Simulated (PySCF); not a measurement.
Gas-phase reaction: GaCl2NH2 + 2 N2H2 ⇌ GaH3.NH3 + Cl2 + 2 N2

Energies from PySCF, thermal terms from the rigid-rotor harmonic-oscillator model, ideal gas at 1 bar. † marks an energy on the PBE0/def2-TZVP geometry and frequencies. MP2 freezes the core. All species are closed-shell singlets. Ga: all electrons, no relativistic terms. Adducts (GaH3.NH3) have no counterpoise correction, and HF, PBE, BLYP, B3LYP and PBE0 lack dispersion. GaCl2NH2, GaH3.NH3: computed as isolated molecules; such fragments, hydroxides, amides, oligomers or adducts are transient or little studied in the gas. MP2 isn't extrapolated to the basis-set limit.

```
level               ΔH°(298 K), kJ
------------------  --------------
BLYP/def2-TZVP†                [?]
M06-2X/def2-TZVP†              [?]
MP2/def2-SVP†                  -77
PBE0/def2-SVP†                  12
LDA/def2-TZVP†                  38
ωB97X-V/def2-TZVP†             [?]
```

Some entries are withheld; supply them.


- BLYP/def2-TZVP†, ΔH°(298 K), kJ: -63
- M06-2X/def2-TZVP†, ΔH°(298 K), kJ: -24
- ωB97X-V/def2-TZVP†, ΔH°(298 K), kJ: -38
